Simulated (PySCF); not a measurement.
Gas-phase reaction: GeH2 + GeHF3 + HF → 2 GeH2F2

Energies from PySCF (xtb for GFN2), thermal terms from the rigid-rotor harmonic-oscillator model, ideal gas at 1 bar. † marks an energy on the PBE0/def2-TZVP geometry and frequencies; other levels use their own. CCSD(T) freezes the core. All species are closed-shell singlets. B3LYP is the form with VWN-RPA correlation. Ge: all electrons, no relativistic terms. GeH2, GeHF3, GeH2F2: computed as isolated molecules; such fragments, hydroxides, amides, oligomers or adducts are transient or little studied in the gas. CCSD(T) isn't extrapolated to the basis-set limit; its ΔH°(298 K) is -219.6 kJ in def2-SVP and -217.7 kJ in def2-TZVPP. The harmonic model lacks anharmonicity and excited electronic states, which grow with temperature; levels with a mode under 35 cm⁻¹ are left out.

ΔH° and ΔS° at 298 K: B3LYP/def2-TZVP† -210 kJ, -134 J/K; CCSD(T)/def2-SVP† -220 kJ, -134 J/K; GFN2-xTB -234 kJ, -132 J/K; PBE/def2-SVP -235 kJ, -135 J/K; PBE0/def2-SVP† -235 kJ, -134 J/K.

With the heat capacities included, give log10 K (1 bar) at 1200, 1400, 1600, 1800, 2500 K from B3LYP/def2-TZVP†, CCSD(T)/def2-SVP†, GFN2-xTB, PBE/def2-SVP, PBE0/def2-SVP†.


| T (K) | B3LYP/def2-TZVP† | CCSD(T)/def2-SVP† | GFN2-xTB | PBE/def2-SVP | PBE0/def2-SVP† |
|---|---|---|---|---|---|
| 1200 | 2.1 | 2.5 | 3.4 | 3.1 | 3.2 |
| 1400 | 0.8 | 1.2 | 1.9 | 1.7 | 1.7 |
| 1600 | -0.1 | 0.2 | 0.9 | 0.7 | 0.7 |
| 1800 | -0.9 | -0.6 | 0.1 | -0.2 | -0.1 |
| 2500 | -2.4 | -2.2 | -1.7 | -1.9 | -1.9 |
